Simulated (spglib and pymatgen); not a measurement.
Space group I-42m (No. 121); a = 5.618 Å, b = 5.618 Å, c = 10.987 Å, α = 90.00°, β = 90.00°, γ = 90.00°

| atom | site | symmetry | x | y | z |
|---|---|---|---|---|---|
| Cd | 2a | -42m | 0.0000 | 0.0000 | 0.0000 |
| Cu | 4d | -4.. | 0.0000 | 0.5000 | 0.2500 |
| Sn | 2b | -42m | 0.0000 | 0.0000 | 0.5000 |
| S | 8i | ..m | 0.2416 | 0.2416 | 0.3598 |

All Cu atoms are moved by 0.15 Å along [010], the rest is kept.

Problem. Which space group has the crystal after this change?

Solution. Monoclinic, point group 2 (order 2, from 8), Pearson symbol mS16. (No energy is implied.) Sites in one of the equivalent settings:

Space group C2 (No. 5); a = 12.340 Å, b = 5.618 Å, c = 5.618 Å, α = 90.00°, β = 117.08°, γ = 90.00°

```tsv
atom	site	symmetry	x	y	z
Cd	2a	2	0.0000	0.0000	0.0000
Cu	4c	1	0.2500	0.5267	0.2500
Sn	2b	2	0.0000	0.5000	0.5000
S	4c	1	0.1402	0.2584	0.3986
S	4c	1	0.3598	0.2416	0.1182
```

Coordinates from mp-1078292 of the Materials Project (computed, not measured). Analysis: spglib and pymatgen, 0.01 Å.
